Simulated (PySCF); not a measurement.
Gas-phase reaction: 2 SiH2(NH2)2 + 2 SiH + 3 H2O → 4 H3SiNH2 + 3 O

Computed with PySCF and rigid-rotor harmonic-oscillator thermochemistry at 1 bar. † marks an energy on the PBE0/def2-TZVP geometry and frequencies; other levels use their own. CCSD(T) freezes the core. 6-31G* has spherical d functions here. Open shells (unrestricted): SiH (multiplicity 2, electronic degeneracy 4), O (multiplicity 3, electronic degeneracy 9); the rest are closed-shell singlets. Spin-orbit splitting is ignored; it lowers the true energy and changes the entropy of SiH, O. B3LYP is the form with VWN-RPA correlation. No R ln 2 is added for the mirror-image form of SiH2(NH2)2. SiH2(NH2)2, H3SiNH2: computed as isolated molecules; such fragments, hydroxides, amides, oligomers or adducts are transient or little studied in the gas. CCSD(T) isn't extrapolated to the basis-set limit; its ΔH°(298 K) is 672.0 kJ in def2-SVP and 781.6 kJ in def2-TZVPP. The harmonic model lacks anharmonicity and excited electronic states, which grow with temperature; levels with a mode under 35 cm⁻¹ are left out. Internal rotation in SiH2(NH2)2, H3SiNH2 is treated as a harmonic vibration of one conformer, which makes the entropy rough. Warning, large T1 diagnostic: SiH (CCSD(T)/def2-TZVPP†).

ΔH° and ΔS° at 298 K: B3LYP/6-31G* 677 kJ, -4 J/K; CCSD(T)/def2-TZVPP† 782 kJ, 0 J/K; HF/def2-TZVP† 220 kJ, 0 J/K.

Task: With the heat capacities included, give log10 K (1 bar) at 500, 600, 800, 1000, 2500 K from B3LYP/6-31G*, CCSD(T)/def2-TZVPP†, HF/def2-TZVP†.

Result: 
| T (K) | B3LYP/6-31G* | CCSD(T)/def2-TZVPP† | HF/def2-TZVP† |
|---|---|---|---|
| 500 | -71.0 | -81.7 | -23.0 |
| 600 | -59.2 | -68.1 | -19.2 |
| 800 | -44.4 | -51.0 | -14.3 |
| 1000 | -35.4 | -40.6 | -11.3 |
| 2500 | -13.0 | -14.9 | -3.2 |
